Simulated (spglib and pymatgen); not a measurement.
KGd(CO$_{3}$)$_{2}$ in C2/c

Space group C2/c (No. 15); a = 8.575 Å, b = 9.766 Å, c = 7.120 Å, α = γ = 90.00°, β = 110.73°

```csv
atom,site,symmetry,x,y,z
K,4e,2,0.0000,0.1220,0.2500
Gd,4e,2,0.0000,0.5952,0.2500
C,8f,1,0.2316,0.3757,0.2535
O,8f,1,0.3250,0.2706,0.2743
O,8f,1,0.2299,0.0226,0.6217
O,8f,1,0.0861,0.3834,0.1055
```

Task: List all atoms of the conventional cell.

Result: 40 atoms, in fractional coordinates:

| atom | x | y | z |
|---|---|---|---|
| K | 0.0000 | 0.1220 | 0.2500 |
| K | 0.0000 | 0.8780 | 0.7500 |
| K | 0.5000 | 0.3780 | 0.7500 |
| K | 0.5000 | 0.6220 | 0.2500 |
| Gd | 0.0000 | 0.4048 | 0.7500 |
| Gd | 0.0000 | 0.5952 | 0.2500 |
| Gd | 0.5000 | 0.0952 | 0.2500 |
| Gd | 0.5000 | 0.9048 | 0.7500 |
| C | 0.2316 | 0.3757 | 0.2535 |
| C | 0.2316 | 0.6243 | 0.7535 |
| C | 0.2684 | 0.1243 | 0.7465 |
| C | 0.2684 | 0.8757 | 0.2465 |
| C | 0.7316 | 0.1243 | 0.7535 |
| C | 0.7316 | 0.8757 | 0.2535 |
| C | 0.7684 | 0.3757 | 0.2465 |
| C | 0.7684 | 0.6243 | 0.7465 |
| O | 0.1750 | 0.2294 | 0.7257 |
| O | 0.1750 | 0.7706 | 0.2257 |
| O | 0.3250 | 0.2706 | 0.2743 |
| O | 0.3250 | 0.7294 | 0.7743 |
| O | 0.6750 | 0.2706 | 0.2257 |
| O | 0.6750 | 0.7294 | 0.7257 |
| O | 0.8250 | 0.2294 | 0.7743 |
| O | 0.8250 | 0.7706 | 0.2743 |
| O | 0.2299 | 0.0226 | 0.6217 |
| O | 0.2299 | 0.9774 | 0.1217 |
| O | 0.2701 | 0.4774 | 0.3783 |
| O | 0.2701 | 0.5226 | 0.8783 |
| O | 0.7299 | 0.4774 | 0.1217 |
| O | 0.7299 | 0.5226 | 0.6217 |
| O | 0.7701 | 0.0226 | 0.8783 |
| O | 0.7701 | 0.9774 | 0.3783 |
| O | 0.0861 | 0.3834 | 0.1055 |
| O | 0.0861 | 0.6166 | 0.6055 |
| O | 0.4139 | 0.1166 | 0.8945 |
| O | 0.4139 | 0.8834 | 0.3945 |
| O | 0.5861 | 0.1166 | 0.6055 |
| O | 0.5861 | 0.8834 | 0.1055 |
| O | 0.9139 | 0.3834 | 0.3945 |
| O | 0.9139 | 0.6166 | 0.8945 |

Structure: Materials Project mp-9806, relaxed with DFT. Worked out with spglib and pymatgen to 0.01 Å.
